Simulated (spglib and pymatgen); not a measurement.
A powder of PrMgPd is hexagonal.

Simulated powder pattern, Cu Kα, λ = 1.54184 Å (kinematic, ideal powder, no thermal factors, no anomalous dispersion; the 18 strongest lines at most, above 1 %, up to 2θ = 90°):

```tsv
2θ (°)	I/Imax (%)
21.64	11
23.14	34
26.78	23
31.89	76
34.69	100
35.68	23
40.66	28
42.12	25
44.11	21
47.30	12
49.36	18
54.49	23
57.98	11
61.54	15
65.17	22
68.33	13
74.99	12
75.04	10.0
```

Question: What lattice and cell parameters give these lines?

Answer: Centring P, a = 7.687 Å, b = 7.687 Å, c = 4.106 Å, α = 90.00°, β = 90.00°, γ = 120.00°. Lines: 21.64° (0001), 23.14° (1 1 -2 0), 26.78° (2 0 -2 0), 31.89° (1 1 -2 1), 34.69° (2 0 -2 1), 35.68° (2 1 -3 0), 40.66° (3 0 -3 0), 42.12° (2 1 -3 1), 44.11° (0002), 47.30° (2 2 -4 0), 49.36° (3 1 -4 0), 54.49° (3 1 -4 1), 57.98° (2 1 -3 2), 61.54° (3 0 -3 2), 65.17° (3 2 -5 1), 68.33° (3 1 -4 2), 74.99° (5 0 -5 1), 75.04° (2 0 -2 3). The structure behind the pattern has space group P-62m (No. 189); the lines alone need not fix it.

The structure is the DFT-relaxed one (GGA, GGA+U or r2SCAN) of Materials Project entry mp-1080740. Worked out with spglib and pymatgen to 0.01 Å.
